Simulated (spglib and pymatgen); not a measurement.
Space group Pa-3 (No. 205); a = b = c = 6.501 Å, α = β = γ = 90.00°

```
atom  site  symmetry       x       y       z
----  ----  --------  ------  ------  ------
Te      8c       .3.  0.3690  0.3690  0.3690
Rh      4a      .-3.  0.0000  0.0000  0.0000
```

Generate every atomic position in the conventional cell.

12 atoms, in fractional coordinates:

```json
[
 {"atom": "Te", "x": "0.1310", "y": "0.6310", "z": "0.8690"},
 {"atom": "Te", "x": "0.1310", "y": "0.8690", "z": "0.3690"},
 {"atom": "Te", "x": "0.3690", "y": "0.1310", "z": "0.8690"},
 {"atom": "Te", "x": "0.3690", "y": "0.3690", "z": "0.3690"},
 {"atom": "Te", "x": "0.6310", "y": "0.6310", "z": "0.6310"},
 {"atom": "Te", "x": "0.6310", "y": "0.8690", "z": "0.1310"},
 {"atom": "Te", "x": "0.8690", "y": "0.1310", "z": "0.6310"},
 {"atom": "Te", "x": "0.8690", "y": "0.3690", "z": "0.1310"},
 {"atom": "Rh", "x": "0.0000", "y": "0.0000", "z": "0.0000"},
 {"atom": "Rh", "x": "0.0000", "y": "0.5000", "z": "0.5000"},
 {"atom": "Rh", "x": "0.5000", "y": "0.0000", "z": "0.5000"},
 {"atom": "Rh", "x": "0.5000", "y": "0.5000", "z": "0.0000"}
]
```

Structure: Materials Project mp-754, relaxed with DFT. By spglib and pymatgen, symprec 0.01 Å.
